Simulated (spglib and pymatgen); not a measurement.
## Ca2MgPd2 in Immm

Space group Immm (No. 71); a = 4.3185 Å, b = 5.9012 Å, c = 8.9092 Å, α = β = γ = 90.00°

```
atom  site  symmetry       x       y       z
----  ----  --------  ------  ------  ------
Ca      4j       mm2  0.0000  0.5000  0.1993
Mg      2a       mmm  0.0000  0.0000  0.0000
Pd      4h       m2m  0.0000  0.2352  0.5000
```

Question: Generate every atomic position in the conventional cell.

Answer: 10 atoms, in fractional coordinates:

```csv
atom,x,y,z
Ca,0.0000,0.5000,0.1993
Ca,0.0000,0.5000,0.8007
Ca,0.5000,0.0000,0.3007
Ca,0.5000,0.0000,0.6993
Mg,0.0000,0.0000,0.0000
Mg,0.5000,0.5000,0.5000
Pd,0.0000,0.2352,0.5000
Pd,0.0000,0.7648,0.5000
Pd,0.5000,0.2648,0.0000
Pd,0.5000,0.7352,0.0000
```

The structure is the DFT-relaxed one (GGA, GGA+U or r2SCAN) of Materials Project entry mp-1068035. By spglib and pymatgen, symprec 0.01 Å.
